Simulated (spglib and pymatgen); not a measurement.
```
CELL_PARAMETERS angstrom
      4.81344    -4.02264     0.00000
      4.81344     4.02264     0.00000
     -3.62550     0.00000     4.95643
ATOMIC_POSITIONS crystal
  Y  0.29188 0.70812 0.75000
  Y  0.70812 0.29188 0.25000
  B  0.72320 0.27680 0.75000
  B  0.27680 0.72320 0.25000
  B  0.83541 0.70921 0.90567
  B  0.16459 0.29079 0.09433
  B  0.29079 0.16459 0.59433
  B  0.70921 0.83541 0.40567
  O  0.91812 0.28300 0.99798
  O  0.08188 0.71700 0.00202
  O  0.71700 0.08188 0.50202
  O  0.28300 0.91812 0.49798
  O  0.51086 0.28290 0.79769
  O  0.48914 0.71710 0.20231
  O  0.71710 0.48914 0.70231
  O  0.28290 0.51086 0.29769
  O  0.70020 0.88832 0.98661
  O  0.29980 0.11168 0.01339
  O  0.11168 0.29980 0.51339
  O  0.88832 0.70020 0.48661
```

Task: Compute the reciprocal basis b1, b2, b3 (a_i·b_j = 2π δ_ij).

Result: rows in 1/Å:
```
 0.6527  -0.7810   0.4774
 0.6527   0.7810   0.4774
 0.0000   0.0000   1.2677
```

Zone volume 1.292 Å⁻³.

Task: Reduce the Γ-centred 4×4×5 Monkhorst–Pack mesh by symmetry and time reversal: how many points are left?

Result: 27 of 80.

Coordinates from mp-754903 of the Materials Project (computed, not measured). (spglib and pymatgen; tolerance 0.01 Å.)
